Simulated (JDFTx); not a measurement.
An input for a modified build of JDFTx (Co(111), linear PCM (GLSSA13), water, 0.1 M KF; bohr, hartree) and the course of its log:

```
lattice \
  4.6946188891 2.3473094351 0.0000000000 \
  0.0000000000 4.0656592077 0.0000000000 \
  0.0000000000 0.0000000000 56.8807563512
coords-type Lattice
ion Co 0.0000000000 0.0000000000 -0.1010835780 0
ion Co 0.3333333333 0.3333333333 -0.0336945260 0
ion Co 0.6666666667 0.6666666667 0.0336945260 0
ion Co 0.0000000000 0.0000000000 0.1010835780 0
ion-species pseudo/co_pbe_v1.2.upf
elec-cutoff 20 100
elec-ex-corr gga-PBE
coulomb-interaction Slab 001
coulomb-truncation-embed 0 0 0
kpoint-folding 12 12 1
elec-smearing Fermi 0.004
elec-n-bands 48
spintype z-spin
elec-initial-magnetization 6.8 no
initial-magnetic-moments Co 1.7 1.7 1.7 1.7
elec-initial-charge +0.0267
electronic-scf nIterations 100 energyDiffThreshold 1e-08 mixFraction 0.3
fluid LinearPCM
pcm-variant GLSSA13
fluid-solvent H2O
fluid-cation K+ 0.1
fluid-anion F- 0.1
fluid-minimize nIterations 400 knormThreshold 1e-11
wavefunction read f0.wfns
elec-initial-eigenvals f0.eigenvals
fluid-initial-state f0.fluidState
dump-name f0_q0.$VAR
dump End State Ecomponents EigStats BandEigs Forces ElecDensity IonicPositions Fillings Kpoints Dtot FluidDebug BoundCharge FluidDensity
```

```
[one cycle in 5 is shown, and the last three; fluid-solver lines are left out]
	FillingsUpdate:  mu: -0.134153139  nElectrons: 68.026700  magneticMoment: [ Abs: 7.63385  Tot: +6.90008 ]
SCF: Cycle:  0   F: -594.515332151272446   dF: +2.390e-01   |Residual|: 2.191e-01   |deigs|: 1.008e-03
	FillingsUpdate:  mu: -0.152372382  nElectrons: 68.026700  magneticMoment: [ Abs: 7.67398  Tot: +6.90032 ]
SCF: Cycle:  5   F: -594.753569162315671   dF: +5.838e-04   |Residual|: 1.515e-02   |deigs|: 3.394e-03
	FillingsUpdate:  mu: -0.161678271  nElectrons: 68.026700  magneticMoment: [ Abs: 7.65158  Tot: +6.90107 ]
SCF: Cycle: 10   F: -594.754686003312941   dF: -2.465e-05   |Residual|: 4.638e-03   |deigs|: 2.054e-03
	FillingsUpdate:  mu: -0.164175438  nElectrons: 68.026700  magneticMoment: [ Abs: 7.65088  Tot: +6.90227 ]
SCF: Cycle: 15   F: -594.754781252951602   dF: -9.818e-07   |Residual|: 6.659e-04   |deigs|: 4.760e-04
	FillingsUpdate:  mu: -0.164653917  nElectrons: 68.026700  magneticMoment: [ Abs: 7.65014  Tot: +6.90432 ]
SCF: Cycle: 20   F: -594.754780944531149   dF: -5.092e-07   |Residual|: 5.910e-04   |deigs|: 9.501e-04
	FillingsUpdate:  mu: -0.164580107  nElectrons: 68.026700  magneticMoment: [ Abs: 7.64853  Tot: +6.90606 ]
SCF: Cycle: 25   F: -594.754781572525872   dF: +5.989e-07   |Residual|: 5.088e-04   |deigs|: 5.924e-04
	FillingsUpdate:  mu: -0.164447282  nElectrons: 68.026700  magneticMoment: [ Abs: 7.64744  Tot: +6.90659 ]
SCF: Cycle: 30   F: -594.754782403126569   dF: +1.051e-07   |Residual|: 2.743e-04   |deigs|: 3.445e-04
	FillingsUpdate:  mu: -0.164368938  nElectrons: 68.026700  magneticMoment: [ Abs: 7.64766  Tot: +6.90668 ]
SCF: Cycle: 35   F: -594.754782413978432   dF: +8.913e-08   |Residual|: 1.363e-04   |deigs|: 9.902e-05
	FillingsUpdate:  mu: -0.164354318  nElectrons: 68.026700  magneticMoment: [ Abs: 7.64756  Tot: +6.90692 ]
SCF: Cycle: 40   F: -594.754782495711083   dF: +2.617e-08   |Residual|: 1.051e-04   |deigs|: 8.326e-05
	FillingsUpdate:  mu: -0.164333634  nElectrons: 68.026700  magneticMoment: [ Abs: 7.64749  Tot: +6.90695 ]
SCF: Cycle: 45   F: -594.754782516586374   dF: +2.778e-08   |Residual|: 9.792e-05   |deigs|: 3.617e-05
	FillingsUpdate:  mu: -0.164379600  nElectrons: 68.026700  magneticMoment: [ Abs: 7.64749  Tot: +6.90696 ]
SCF: Cycle: 50   F: -594.754781968247357   dF: +3.253e-08   |Residual|: 3.428e-04   |deigs|: 4.050e-05
	FillingsUpdate:  mu: -0.164333587  nElectrons: 68.026700  magneticMoment: [ Abs: 7.64745  Tot: +6.90699 ]
SCF: Cycle: 55   F: -594.754782539788152   dF: -1.841e-07   |Residual|: 4.271e-05   |deigs|: 5.949e-05
	FillingsUpdate:  mu: -0.164382650  nElectrons: 68.026700  magneticMoment: [ Abs: 7.64746  Tot: +6.90705 ]
SCF: Cycle: 60   F: -594.754782508339645   dF: +1.603e-08   |Residual|: 5.552e-05   |deigs|: 8.925e-05
	FillingsUpdate:  mu: -0.164389843  nElectrons: 68.026700  magneticMoment: [ Abs: 7.64751  Tot: +6.90707 ]
SCF: Cycle: 65   F: -594.754782448971469   dF: -9.389e-08   |Residual|: 9.023e-05   |deigs|: 1.604e-05
	FillingsUpdate:  mu: -0.164354218  nElectrons: 68.026700  magneticMoment: [ Abs: 7.64750  Tot: +6.90706 ]
SCF: Cycle: 70   F: -594.754782527784187   dF: -2.875e-08   |Residual|: 3.679e-05   |deigs|: 5.212e-05
	FillingsUpdate:  mu: -0.164340003  nElectrons: 68.026700  magneticMoment: [ Abs: 7.64750  Tot: +6.90707 ]
SCF: Cycle: 75   F: -594.754782540535302   dF: -1.310e-08   |Residual|: 5.266e-05   |deigs|: 2.284e-05
	FillingsUpdate:  mu: -0.164326570  nElectrons: 68.026700  magneticMoment: [ Abs: 7.64750  Tot: +6.90706 ]
SCF: Cycle: 80   F: -594.754782515196212   dF: +2.646e-08   |Residual|: 1.212e-04   |deigs|: 3.373e-05
	FillingsUpdate:  mu: -0.164310929  nElectrons: 68.026700  magneticMoment: [ Abs: 7.64751  Tot: +6.90706 ]
SCF: Cycle: 85   F: -594.754782502850844   dF: +2.703e-08   |Residual|: 1.160e-04   |deigs|: 1.718e-05
	FillingsUpdate:  mu: -0.164333857  nElectrons: 68.026700  magneticMoment: [ Abs: 7.64750  Tot: +6.90706 ]
SCF: Cycle: 90   F: -594.754782538413792   dF: -4.033e-08   |Residual|: 3.565e-05   |deigs|: 1.687e-05
	FillingsUpdate:  mu: -0.164313392  nElectrons: 68.026700  magneticMoment: [ Abs: 7.64750  Tot: +6.90706 ]
SCF: Cycle: 95   F: -594.754782532764921   dF: +6.533e-09   |Residual|: 6.619e-05   |deigs|: 1.578e-05
	FillingsUpdate:  mu: -0.164313097  nElectrons: 68.026700  magneticMoment: [ Abs: 7.64750  Tot: +6.90705 ]
SCF: Cycle: 97   F: -594.754782497505516   dF: +4.766e-08   |Residual|: 1.322e-04   |deigs|: 7.662e-06
	FillingsUpdate:  mu: -0.164309727  nElectrons: 68.026700  magneticMoment: [ Abs: 7.64750  Tot: +6.90706 ]
SCF: Cycle: 98   F: -594.754782494381288   dF: +3.124e-09   |Residual|: 1.161e-04   |deigs|: 7.458e-06
	FillingsUpdate:  mu: -0.164359018  nElectrons: 68.026700  magneticMoment: [ Abs: 7.64750  Tot: +6.90706 ]
SCF: Cycle: 99   F: -594.754782518939464   dF: -2.456e-08   |Residual|: 4.807e-05   |deigs|: 4.748e-05
SCF: None of the convergence criteria satisfied after 100 iterations.
IonicMinimize: Iter:   0  F: -594.754782518939464  |grad|_K:  0.000e+00
IonicMinimize: Converged (|grad|_K<1.000000e-04).
```

This run gave no converged result. The loop ran out of cycles short of its threshold. It has stalled and not diverged: the last ten energies span 5e-08 Ha, so the total is near its end, but levels, forces and charges aren't shown converged.
